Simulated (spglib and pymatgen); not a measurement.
## CeSmI₄ structure problem

This cell was written in a non-standard basis with a shifted origin.

```yaml
crystal:
  lattice:
    - [5.38839, -3.37074, 7.03804]
    - [8.29920, 4.04952, -2.15760]
    - [5.76072, 4.66863, 4.87570]
  atoms:
    - { symbol: Ce, position: [0.12305, 0.27000, 0.88205] }
    - { symbol: Ce, position: [0.12199, 0.76894, 0.38205] }
    - { symbol: I, position: [0.49551, 0.64654, 0.25021] }
    - { symbol: I, position: [0.06670, 0.37236, 0.46716] }
    - { symbol: I, position: [0.37729, 0.02832, 0.75021] }
    - { symbol: I, position: [0.81052, 0.79876, 0.29694] }
    - { symbol: I, position: [0.86775, 0.01062, 0.51389] }
    - { symbol: I, position: [0.43452, 0.24018, 0.96716] }
    - { symbol: I, position: [0.17834, 0.66658, 0.79694] }
    - { symbol: I, position: [0.74953, 0.39240, 0.01389] }
    - { symbol: Sm, position: [0.48967, 0.63662, 0.88205] }
    - { symbol: Sm, position: [0.75537, 0.40232, 0.38205] }
```

Q: Reduce this cell to its standard setting and name the space group.

A: Monoclinic, point group 2/m, Pearson symbol mS24; the primitive cell holds 12 atoms. Sites, in one of the equivalent choices of origin:

Space group C2/c (No. 15); a = 10.168 Å, b = 14.547 Å, c = 7.503 Å, α = 90.00°, β = 126.26°, γ = 90.00°

| atom | site | symmetry | x | y | z |
|---|---|---|---|---|---|
| Ce | 4e | 2 | 0.0000 | 0.5005 | 0.2500 |
| Sm | 4e | 2 | 0.0000 | 0.1328 | 0.7500 |
| I | 8f | 1 | 0.1861 | 0.0591 | 0.2541 |
| I | 8f | 1 | 0.1281 | 0.3161 | 0.0913 |

Structure: Materials Project mp-570470, relaxed with DFT. Worked out with spglib and pymatgen to 0.01 Å.
